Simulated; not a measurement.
Input and output of a relaxation of cell and atoms for ZnO (P6_3mc, 4 atoms in the cell).

Computed with PBE (plane waves, PAW).

The change in words: atoms on their sites; basis.ecutwfc: 30.9 Ry → 61.7 Ry; relax: default → cell and atoms. Reference geometry:
```
CELL_PARAMETERS angstrom
      1.62987    -2.82303     0.00000
      1.62987     2.82303     0.00000
      0.00000     0.00000     5.22563
ATOMIC_POSITIONS crystal
  Zn 0.66667 0.33333 0.50957
  Zn 0.33333 0.66667 0.00000
  O  0.66667 0.33333 0.88200
  O  0.33333 0.66667 0.38200
```

Reference input (self-consistent single point, DFT, PBE, plane waves, default PAW files): basis.ecutwfc = 30.9 Ry; kpoints.mp_grid.grid = 9 9 5; hamiltonian.xc = pbe; hamiltonian.pseudopotentials = {kind: paw} (the program's default PAW files); scf.occupations.method = fermi_dirac; scf.occupations.width = 0.0015 Ry. This run's input differs from it in these lines:

Input for the program:
```diff
@@ -7,3 +7,3 @@
   atoms:
-    - { symbol: Zn, position: [0.666667, 0.333333, 0.509568] }
+    - { symbol: Zn, position: [0.666667, 0.333333, 0.500000] }
     - { symbol: Zn, position: [0.333333, 0.666667, 0.000000] }
@@ -12,3 +12,3 @@
 basis:
-  ecutwfc: 30.9 Ry
+  ecutwfc: 61.7 Ry
 kpoints:
@@ -20,2 +20,4 @@
   occupations: { method: fermi_dirac, width: 0.0015 Ry }
+relax:
+  cell: {}
 output:
```

Output, abridged:

```
   [... SCF lines of the steps left out ...]
relax step   1: F+E_penalty+E_count = -7773.70244271 eV  Δ(F+E_penalty+E_count) = +0.000e0 eV  max|allowed force component| = 3.684e-2 eV/Å  Δτ_max = 0.0000 Å  P = +3.348 GPa  Ω = 48.088 Å³  (7 SCF iters, dr2 threshold 1.00e-7 eV, accepted)
relax step   2: F+E_penalty+E_count = -7773.71205039 eV  Δ(F+E_penalty+E_count) = -9.608e-3 eV  max|allowed force component| = 3.565e-2 eV/Å  Δτ_max = 0.0023 Å  P = +1.604 GPa  Ω = 48.693 Å³  energy of the carried Pulay correction = -5.533e-5 eV  (6 [...]
   [... lines left out ...]
relax step   4: F+E_penalty+E_count = -7773.71528332 eV  Δ(F+E_penalty+E_count) = -8.564e-5 eV  max|allowed force component| = 1.621e-3 eV/Å  Δτ_max = 0.0023 Å  P = +0.002 GPa  Ω = 49.285 Å³  energy of the carried Pulay correction = -1.084e-4 eV  (5 [...]
relax step   5: F+E_penalty+E_count = -7773.71538696 eV  Δ(F+E_penalty+E_count) = -1.036e-4 eV  max|allowed force component| = 1.642e-3 eV/Å  Δτ_max = 0.0000 Å  P = +0.001 GPa  Ω = 49.285 Å³  stress off target by 2.16e-2 GPa  SCF on the basis [...]
basis re-selected at this cell: Δ(F+E_penalty+E_count) = -1.036e-4 eV, ΔP = -0.001 GPa vs the last step
the relaxation is at rest under the 12 symmetry operations that the run kept from its start: a minimum is not shown …
Free energy (F): -7773.715387 eV
Internal energy: -7773.715387 eV  (E = F + TS)
E sigma→0 (E₀):  -7773.715387 eV
Fermi energy:    7.093282 eV
--- Forces (eV/Å), atoms counted from 1 ---
  atom   1  Zn    -0.00000000     0.00000000     0.00164162
  atom   2  Zn     0.00000000    -0.00000000     0.00164162
   [... lines left out ...]
  cell:  # Å, volume = 49.2848 Å³
   [... lines left out ...]
  atoms:
    - { symbol: Zn, position: [0.6666666666666665, 0.3333333333333333, 0.5014459508004324] }
    - { symbol: Zn, position: [0.3333333333333333, 0.6666666666666665, 0.0014459508004323629] }
    - { symbol: O, position: [0.6666666666666665, 0.3333333333333333, 0.8805540491995677] }
    - { symbol: O, position: [0.3333333333333333, 0.6666666666666665, 0.3805540491995677] }
```

The run converged. 

Summary of the result:
| Item | Value |
|---|---|
| Free energy E − TS (on the zero of these files) | -7773.7154 eV |
| Gap on the k-point mesh | 0.75 eV |
| Pressure | 0.00 GPa |
| Largest force (vector length) | 0.002 eV/Å |
| Final cell | a = b = 3.279 Å, c = 5.293 Å, α = β = 90.00°, γ = 120.00° |
| Final volume per atom | 12.32 Å³ |
| Relaxation steps | 5 |

The starting cell has typed, rounded lattice constants, without a prior relaxation at this level. Its lattice was rescaled by up to half a per cent. The relaxation keeps the symmetry of its start, so its end need not be a minimum. The program's pressure includes its estimate of the finite-basis (Pulay) stress.

Cost on one core of a shared machine: roughly 50 s.
